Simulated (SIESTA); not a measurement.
Input and output of a self-consistent single point for K₃Rh (P1, 4 atoms in the cell) (SIESTA)

Method of the run: GGA PBE, numerical atomic orbitals DZP, PseudoDojo PBE standard norm-conserving potentials (rewritten from UPF to PSML) run with SIESTA.

Input as run:

```
SystemName  K3Rh
SystemLabel siesta

NumberOfAtoms                4
NumberOfSpecies              2
%block ChemicalSpeciesLabel
  1 19 K
  2 45 Rh
%endblock ChemicalSpeciesLabel
LatticeConstant              5.229813 Ang
%block LatticeVectors
     1.000000000    0.000000000    0.000000000
     0.000000000    1.000000000    0.000000000
     0.000000000    0.000000000    1.000000000
%endblock LatticeVectors
AtomicCoordinatesFormat      Ang
%block AtomicCoordinatesAndAtomicSpecies
    -0.015872482    2.627144262    2.645846074  1
     2.615868786    2.595101198    0.003566732  1
     2.655840246   -0.040797771    2.589704031  1
    -0.026023549    0.048360081   -0.009303837  2
%endblock AtomicCoordinatesAndAtomicSpecies

XC.functional                GGA
XC.authors                   PBE
PAO.BasisSize                DZP
PAO.EnergyShift              0.01 Ry
MeshCutoff                   350 Ry
%block kgrid.MonkhorstPack
    5   0   0  0.0
    0   5   0  0.0
    0   0   5  0.0
%endblock kgrid.MonkhorstPack
OccupationFunction           FD
ElectronicTemperature        0.05 eV

MaxSCFIterations             150
SCF.Mixer.Method             Pulay
SCF.Mixer.Weight             0.1
SCF.Mixer.History            8
SCF.DM.Tolerance             1.0E-04
Diag.ParallelOverK           true
WriteForces                  true
```

Log, with long lists cut:

```
reinit: Reading from file input.fdf

reinit: System Name: K3Rh
reinit: System Label: siesta

coor:   Atomic-coordinates input format  =     Cartesian coordinates
coor:                                          (in Angstroms)

siesta: Atomic coordinates (Bohr) and species
siesta:     -0.02999   4.96458   4.99992  1        1
siesta:      4.94328   4.90403   0.00674  1        2
siesta:      5.01881  -0.07710   4.89383  1        3
siesta:     -0.04918   0.09139  -0.01758  2        4

siesta: System type = bulk

initatomlists: Number of atoms, orbitals, and projectors:      4    46    72

siesta: ******************** Simulation parameters ****************************
redata: Spin configuration                          = none
redata: Time-Reversal Symmetry                      = T
redata: Number of Atomic Species                    =        2
redata: Mesh Cutoff                                 =   350.0000 Ry
redata: Net charge of the system                    =     0.0000 |e|
redata: Min. number of SCF Iter                     =        0
redata: Max. number of SCF Iter                     =      150
redata: SCF convergence failure will abort job
redata: SCF mix quantity                            = Hamiltonian
redata: Mix DM or H after convergence               =   F
redata: Recompute H after scf cycle                 =   F
redata: Mix DM in first SCF step                    =   T
redata: No kicks to SCF
redata: DM Mixing Weight for Kicks                  =     0.5000
redata: Require Harris convergence for SCF          =   F
redata: Harris energy tolerance for SCF             =     0.000100 eV
redata: Require DM convergence for SCF              =   T
redata: DM tolerance for SCF                        =     0.000100
redata: Require EDM convergence for SCF             =   F
redata: EDM tolerance for SCF                       =     0.001000 eV
redata: Require H convergence for SCF               =   T
redata: Hamiltonian tolerance for SCF               =     0.001000 eV
redata: Require (free) Energy convergence for SCF   =   F
redata: (free) Energy tolerance for SCF             =     0.000100 eV
redata: Using DFT-D3 dispersion                     =   F
redata: Using Saved Data (generic)                  =   F
redata: Method of Calculation                       = Diagonalization
redata: Electronic Temperature                      =   580.2259 K
redata: Number of TDED substeps                     =        3
redata: Dynamics option                             = Single-point calculation
redata: Save all siesta data in one NC              =   F
redata: ***********************************************************************

%block SCF.Mixers
  Pulay
%endblock SCF.Mixers

%block SCF.Mixer.Pulay
  # Mixing method
  method pulay
  variant stable

  # Mixing options
  weight 0.1000
  weight.linear 0.1000
  history 8
%endblock SCF.Mixer.Pulay

DM_history_depth set to one: no extrapolation allowed by default for geometry relaxation
Size of DM history Fstack: 1
Total number of electrons:    44.000000
Total ionic charge:    44.000000

* ProcessorY, Blocksize:    1  47

* Orbital distribution balance (max,min):    46    46

 Kpoints in:           75 . Kpoints trimmed:           63

siesta: k-grid: Number of k-points = 63
siesta: k-points from Monkhorst-Pack grid
siesta: k-cutoff (effective) =    13.075 Ang
siesta: k-point supercell and displacements
siesta: k-grid:     5     0     0      0.000
siesta: k-grid:     0     5     0      0.000
siesta: k-grid:     0     0     5      0.000

diag: Algorithm                                     = D&C
diag: Parallel over k                               =   F
diag: Use parallel 2D distribution                  =   F
diag: Parallel block-size                           = 47
diag: Parallel distribution                         =     1 x     1
diag: Used triangular part                          = Lower
diag: Absolute tolerance                            =  0.100E-15
diag: Orthogonalization factor                      =  0.100E-05
diag: Memory factor                                 =  1.0000

superc: Internal auxiliary supercell:     5 x     5 x     5  =     125
superc: Number of atoms, orbitals, and projectors:    500   5750   9000

                        Single-point calculation

superc: Internal auxiliary supercell:     5 x     5 x     5  =     125
superc: Number of atoms, orbitals, and projectors:    500   5750   9000

outcell: Unit cell vectors (Ang):
        5.229813    0.000000    0.000000
        0.000000    5.229813    0.000000
        0.000000    0.000000    5.229813

outcell: Cell vector modules (Ang)   :    5.229813    5.229813    5.229813
outcell: Cell angles (23,13,12) (deg):     90.0000     90.0000     90.0000
outcell: Cell volume (Ang**3)        :    143.0403
new_DM -- step:     1
Initializing Density Matrix...

Attempting to read DM from file... Failed...
DM filled with atomic data:

InitMesh: MESH = 60 x 60 x 60 = 216000
InitMesh: Mesh cutoff (required, used) =   350.000   363.774 Ry

stepf: Fermi-Dirac step function

        iscf     Eharris(eV)        E_KS(eV)     FreeEng(eV)     dDmax    Ef(eV) dHmax(eV)
   scf:    1    -5615.432910    -5632.762959    -5632.821360  0.941392 -2.913656 14.146493
   scf:    2    -5635.044714    -5637.240358    -5637.262242  0.233482 -3.649818  2.778504
   scf:    3    -5637.834396    -5637.656292    -5637.687312  0.071667 -3.486794  2.165259
   scf:    4    -5637.958115    -5637.945539    -5637.985495  0.428321 -3.336665  1.986399
   scf:    5    -5637.983714    -5638.051205    -5638.084906  0.030272 -3.473611  0.590415
   scf:    6    -5638.025334    -5638.039448    -5638.072289  0.005242 -3.509664  0.907868
   scf:    7    -5638.066813    -5638.060443    -5638.095163  0.010870 -3.482885  0.154234
   scf:    8    -5638.060945    -5638.060757    -5638.095665  0.001122 -3.481444  0.088792
   scf:    9    -5638.060838    -5638.060809    -5638.095797  0.000442 -3.479813  0.059506
   scf:   10    -5638.060594    -5638.060752    -5638.095909  0.001000 -3.478298  0.000138
   scf:   11    -5638.060762    -5638.060758    -5638.095908  0.000045 -3.478335  0.002120
   scf:   12    -5638.060747    -5638.060752    -5638.095909  0.000037 -3.478301  0.000144

SCF Convergence by DM+H criterion
max |DM_out - DM_in|         :     0.0000368132
max |H_out - H_in|      (eV) :     0.0001438830
SCF cycle converged after 12 iterations

Using DM_out to compute the final energy and forces

siesta: E_KS(eV) =            -5638.0608

siesta: E_KS - E_eggbox =     -5638.0608

siesta: Atomic forces (eV/Ang):
     1    0.063306   -0.017231   -0.032735
     2   -0.040996    0.013395   -0.003079
     3   -0.078247    0.076158    0.019945
     4    0.055998   -0.072660    0.015422
   Tot    0.000061   -0.000337   -0.000446
   Max    0.078247
   Res    0.048493    sqrt( Sum f_i^2 / 3N )
   Max    0.078247    constrained

Stress tensor Voigt[x,y,z,yz,xz,xy] (kbar):      -23.46      -23.31      -23.36        0.07        0.03        0.10
(Free)E + p*V (eV/cell)    -5636.0086
Target enthalpy (eV/cell)    -5638.0959

siesta: Program's energy decomposition (eV):
siesta: Ebs     =     -1050.194735
siesta: Eions   =      9379.435836
siesta: Ena     =      2270.343472
siesta: Ekin    =      1908.585265
siesta: Enl     =       531.371544
siesta: Eso     =         0.000000
siesta: Edftu   =         0.000000
siesta: DEna    =        65.701835
siesta: DUscf   =         1.281170
siesta: DUext   =         0.000000
siesta: Ex      =      -970.351795
siesta: Ec      =       -65.556406
siesta: Exc     =     -1035.908201
siesta: Eharris =     -5638.060747
siesta: Etot    =     -5638.060752
siesta: FreeEng =     -5638.095909

siesta: Atomic forces (eV/Ang):
siesta:      1    0.063306   -0.017231   -0.032735
siesta:      2   -0.040996    0.013395   -0.003079
siesta:      3   -0.078247    0.076158    0.019945
siesta:      4    0.055998   -0.072660    0.015422
siesta: ----------------------------------------
siesta:    Tot    0.000061   -0.000337   -0.000446

siesta: Stress tensor (static) (eV/Ang**3):
siesta:    -0.014645    0.000064    0.000021
siesta:     0.000064   -0.014550    0.000041
siesta:     0.000021    0.000041   -0.014582

siesta: Cell volume =        143.040323 Ang**3

siesta: Pressure (static):
siesta:                Solid            Molecule  Units
siesta:           0.00015893          0.00016829  Ry/Bohr**3
siesta:           0.01459217          0.01545163  eV/Ang**3
siesta:          23.37923567         24.75623667  kBar
```

The run converged in 12 iterations.

The starting cell was generated: these elements placed on a structure prototype, without a prior relaxation; it need not be a known phase or ordering of this composition. Its atoms were displaced at random. Spin polarisation is off. Values carry the incompleteness of an atom-centred basis.
